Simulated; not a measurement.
A self-consistent single point of LaB6 (P4mm, 7 atoms in the cell) with the unnamed code.

Method: PBE, harder PAW files (source: dft) (plane waves; the unnamed code).

```xyz
7
Lattice="4.1475 0.0000 0.0000 0.0000 4.1475 0.0000 0.0000 0.0000 4.1475" Properties=species:S:1:pos:R:3 pbc="T T T"
La     0.0000     0.0000     0.0500
B      3.3222     2.0738     2.0738
B      2.0738     0.8254     2.0738
B      2.0738     3.3222     2.0738
B      0.8254     2.0738     2.0738
B      2.0738     2.0738     3.3222
B      2.0738     2.0738     0.8254
```

Reference input (self-consistent single point, DFT, PBE, plane waves, default PAW files): basis.ecutwfc = 420 eV; kpoints.mp_grid.grid = 8 8 8; hamiltonian.xc = pbe; hamiltonian.pseudopotentials = {kind: paw} (the program's default PAW files); scf.occupations.method = fermi_dirac; scf.occupations.width = 0.1 eV. This run's input differs from it in these lines:

Input for the unnamed code:
```diff
@@ -15,3 +15,3 @@
 basis:
-  ecutwfc: 420.0 eV
+  ecutwfc: 1420.0 eV
 kpoints:
@@ -23,2 +23,3 @@
     kind: paw
+    source: dft
 scf:
```

Output (repeated stretches shortened):

```
SCF iter   1: F=—  HF=-7220.671821 eV  |F-HF|=—  |Δ(HF+E_count)|=         —  Δρ=7.12e-2  dr2=6.90e0  ethr=3.10e-3  ⟨swp⟩=7.0  Hψ=10666  notcnv=0
all-band conjugate gradients solve this SCF's bands
preconditioner: auto → Kerker (q_TF=auto, 2.348 Å⁻¹)
SCF iter   2: F=—  HF=-7219.114775 eV  |F-HF|=—  |Δ(HF+E_count)|=    1.56e0  Δρ=4.06e-2  dr2=2.43e0  ethr=3.10e-3  ⟨swp⟩=3.0  Hψ=3682  notcnv=0
   [... lines left out ...]
SCF iter   5: F=—  HF=-7218.331156 eV  |F-HF|=—  |Δ(HF+E_count)|=   2.86e-4  Δρ=4.97e-4  dr2=3.46e-4  ethr=7.65e-6  ⟨swp⟩=2.2  Hψ=2733  notcnv=0
SCF iter   6: F=—  HF=-7218.331034 eV  |F-HF|=—  |Δ(HF+E_count)|=   1.22e-4  Δρ=1.20e-4  dr2=7.36e-6  ethr=1.19e-6  ⟨swp⟩=2.1  Hψ=2702  notcnv=0
SCF iter   7: F=—  HF=-7218.331106 eV  |F-HF|=—  |Δ(HF+E_count)|=   7.22e-5  Δρ=2.69e-5  dr2=6.20e-7  ethr=2.54e-8  ⟨swp⟩=2.6  Hψ=2638  notcnv=0
SCF iter   8: F=-7218.331106 eV  HF=-7218.331106 eV  |F-HF|=8.74e-9  |Δ(HF+E_count)|=   2.98e-7  Δρ=4.10e-6  dr2=1.94e-8  ethr=3.45e-10  ⟨swp⟩=9.4  Hψ=10345  notcnv=0
SCF 1 converged in 8 iterations: F = -7218.331106 eV  dr2 = 1.94e-8
Free energy (F): -7218.331106 eV
Internal energy: -7218.305109 eV  (E = F + TS)
E sigma→0 (E₀):  -7218.318107 eV
Entropy (-TS):   -0.025997 eV (-3.714 meV/atom)
Fermi energy:    12.181275 eV
--- Forces (eV/Å), atoms counted from 1 ---
  atom   1  La     0.00000000     0.00000000    -0.27857803
  atom   2  B     -0.20176416     0.00000000     0.06298507
  atom   3  B      0.00000000     0.20176416     0.06298507
  atom   4  B      0.00000000    -0.20176416     0.06298507
  atom   5  B      0.20176416     0.00000000     0.06298507
  atom   6  B      0.00000000     0.00000000    -0.18098174
  atom   7  B     -0.00000000     0.00000000     0.20759585
--- Stress (GPa, compression-positive) ---
        0.847781       0.000000       0.000000
        0.000000       0.847781       0.000000
        0.000000       0.000000       0.902570
  P = ⅓ Tr σ = 0.8660 GPa (8.660 kbar)
  The stress holds the Pulay correction. Without it, at fixed plane waves, as pw.x and ABINIT print it: P = 0.8642 GPa
```

The run converged in 8 iterations. Against the reference run the pressure stays at 0.87 GPa and the largest force hardly changes (0.278 to 0.279 eV/Å).

The starting cell has typed, rounded lattice constants, without a prior relaxation at this level. Its lattice was rescaled by up to half a per cent. One atom was moved a little off its site on purpose. The unnamed code's pressure includes its estimate of the finite-basis (Pulay) stress.

Cost on one core of a shared machine: roughly 30 s.
